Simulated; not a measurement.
Cs3SrPb2Br9 (perovskite [001] superlattice) (P4/mmm), computed twice by G0W0.

The structure was built from a prototype and need not be the compound's stable phase.

The structure is tetragonal, space group P4/mmm (No. 123). The conventional cell has a = 5.887 Å, b = 5.887 Å, c = 17.645 Å, α = 90.00°, β = 90.00°, γ = 90.00°. Nearest to Cs lie 12 Br at 4.15 to 4.18 Å. Nearest to Br lie 1 Pb at 2.94 Å and 1 Sr at 2.95 Å and 4 Cs at 4.16 Å. Pb has 6 Br at 2.93 to 2.94 Å nearest. Br has 2 Pb at 2.94 Å and 4 Cs at 4.15 to 4.16 Å nearest. Cs has 12 Br at 4.16 Å nearest. Nearest to Br lie 2 Pb at 2.93 Å and 4 Cs at 4.16 Å. It derives from CsPbBr3. Farther neighbours and most contacts between anions are not listed.

```yaml
crystal:
  lattice:
    - [5.88673, 0.00000, 0.00000]
    - [0.00000, 5.88673, 0.00000]
    - [0.00000, 0.00000, 17.64480]
  atoms:
    - { symbol: Cs, position: [0.00000, 0.00000, 0.08418] }
    - { symbol: Br, position: [0.50000, 0.50000, 0.08330] }
    - { symbol: Pb, position: [0.50000, 0.50000, 0.24992] }
    - { symbol: Br, position: [0.50000, 0.00000, 0.24978] }
    - { symbol: Br, position: [0.00000, 0.50000, 0.24978] }
    - { symbol: Cs, position: [0.00000, 0.00000, 0.41610] }
    - { symbol: Br, position: [0.50000, 0.50000, 0.41610] }
    - { symbol: Pb, position: [0.50000, 0.50000, 0.58228] }
    - { symbol: Br, position: [0.50000, 0.00000, 0.58242] }
    - { symbol: Br, position: [0.00000, 0.50000, 0.58242] }
    - { symbol: Cs, position: [0.00000, 0.00000, 0.74802] }
    - { symbol: Br, position: [0.50000, 0.50000, 0.74890] }
    - { symbol: Sr, position: [0.50000, 0.50000, 0.91610] }
    - { symbol: Br, position: [0.50000, 0.00000, 0.91610] }
    - { symbol: Br, position: [0.00000, 0.50000, 0.91610] }
```

The structure was relaxed with PBEsol. The runs that relaxed it are not among those shown. Spin-orbit coupling is left out unless a run names it.

The first (start PBEsol, 2×2×2 mesh, 1068 empty bands, screening to 84 eV, PAW set soft_1 files; 8 threads of Arm Neoverse N1, shared host) gave, on its mesh: starting gap 1.77 eV, G0W0 gap 2.90 eV, RPA ε∞ (mean) 6.40, 16 min.

The second changes empty bands from 1068 to 275 and screening cutoff (eV) from 84.0 to 34. What does it give?

It gave: starting gap 1.77 eV, G0W0 gap 2.69 eV, RPA ε∞ (mean) 6.59, 1.8 min. The G0W0 gap moves by −0.21 eV, +0.00 eV from the start and −0.21 eV from the correction. Σc changes by +0.56 eV at the valence top and +0.36 eV at the conduction bottom, and Σx − Vxc between them by +0.00 eV.

Limits: not at the basis limit; no spin-orbit coupling; coarse k mesh.

[Paths, hosts, dates, memory and timing lines, banners, echoed tables and standing remarks are left out of the program output.]

[Logs are printed without paths, hosts, clocks, repeated set-up lines and the standing remarks that a program may print on its own settings, such as how far it seeks lower states.]

[Runs of the session that timed out or met a known fault of the program may be left out.]

[Cells called generated may have been cut or substituted from an entry of the Crystallography Open Database or the Materials Project.]

[Hosts, paths, dates, database ids (printed as entryN), source tags and the programs' standing remarks are cut or masked in the printed files.]
